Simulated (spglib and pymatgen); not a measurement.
Simulated powder pattern, Co Kα, λ = 1.79026 Å (kinematic, ideal powder, no thermal factors, no anomalous dispersion; the 14 strongest lines at most, above 1 %, up to 2θ = 90°):

```csv
2θ (°),I/Imax (%)
22.16,14
27.64,18
32.02,26
35.71,53
39.29,100
42.80,16
45.20,23
48.71,14
48.88,12
59.64,13
64.43,18
77.87,13
78.27,12
79.45,14
```

### Question
Pick the candidate that matches the pattern.
(A) DyMgIn, P-62m (No. 189), a = b = 7.4946 Å, c = 4.6581 Å, α = β = 90.00°, γ = 120.00°
(B) Dy4Mg3Co2, P2/m (No. 10), a = 7.5635 Å, b = 3.5942 Å, c = 8.3411 Å, α = γ = 90.00°, β = 109.33°
(C) DyMgPd, P-62m (No. 189), a = b = 7.3997 Å, c = 4.0672 Å, α = β = 90.00°, γ = 120.00°
(D) PrMgIn, P-62m (No. 189), a = b = 7.7452 Å, c = 4.7975 Å, α = β = 90.00°, γ = 120.00°

### Answer
A, DyMgIn, P-62m (No. 189), a = b = 7.4946 Å, c = 4.6581 Å, α = β = 90.00°, γ = 120.00°

Other candidates: Dy4Mg3Co2, DFT-relaxed, Materials Project mp-1205839; PrMgIn, DFT-relaxed, Materials Project mp-1205949; DyMgPd, DFT-relaxed, Materials Project mp-1078639.

The structure is the DFT-relaxed one (GGA, GGA+U or r2SCAN) of Materials Project entry mp-20573. Analysis: spglib and pymatgen, 0.01 Å.
